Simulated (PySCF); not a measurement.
Gas-phase reaction: 6 BCl2NH2 ⇌ 3 BCl3.NH3 + B3N3Cl3H3

Method: PySCF energies (xtb for GFN2) plus ideal-gas RRHO corrections (1 bar). † marks an energy on the PBE0/def2-TZVP geometry and frequencies; other levels use their own. 6-31G* has spherical d functions here. All species are closed-shell singlets. B3LYP is the form with VWN-RPA correlation. Adducts (BCl3.NH3) have no counterpoise correction, and HF, PBE, BLYP, B3LYP and PBE0 lack dispersion. BCl2NH2, BCl3.NH3: computed as isolated molecules; such fragments, hydroxides, amides, oligomers or adducts are transient or little studied in the gas. The harmonic model lacks anharmonicity and excited electronic states, which grow with temperature; levels with a mode under 35 cm⁻¹ are left out. Internal rotation in BCl2NH2, BCl3.NH3 is treated as a harmonic vibration of one conformer, which makes the entropy rough. Soft modes under 120 cm⁻¹ make the harmonic entropy rough for B3N3Cl3H3.

ΔH° and ΔS° at 298 K: B3LYP/6-31G* -153 kJ, -393 J/K; BLYP/def2-TZVP† -45 kJ, -390 J/K; GFN2-xTB -86 kJ, -354 J/K; HF/6-31G* -120 kJ, -396 J/K.

**Question.** With the heat capacities included, give log10 K (1 bar) at 500, 1200, 1600, 1800, 2000 K from B3LYP/6-31G*, BLYP/def2-TZVP†, GFN2-xTB, HF/6-31G*.

**Answer.** 
```json
[
 {"T (K)": "500", "B3LYP/6-31G*": "-4.6", "BLYP/def2-TZVP†": "-15.7", "GFN2-xTB": "-9.4", "HF/6-31G*": "-8.2"},
 {"T (K)": "1200", "B3LYP/6-31G*": "-13.6", "BLYP/def2-TZVP†": "-18.2", "GFN2-xTB": "-14.2", "HF/6-31G*": "-15.3"},
 {"T (K)": "1600", "B3LYP/6-31G*": "-15.1", "BLYP/def2-TZVP†": "-18.4", "GFN2-xTB": "-14.9", "HF/6-31G*": "-16.4"},
 {"T (K)": "1800", "B3LYP/6-31G*": "-15.6", "BLYP/def2-TZVP†": "-18.5", "GFN2-xTB": "-15.0", "HF/6-31G*": "-16.7"},
 {"T (K)": "2000", "B3LYP/6-31G*": "-15.9", "BLYP/def2-TZVP†": "-18.5", "GFN2-xTB": "-15.2", "HF/6-31G*": "-17.0"}
]
```
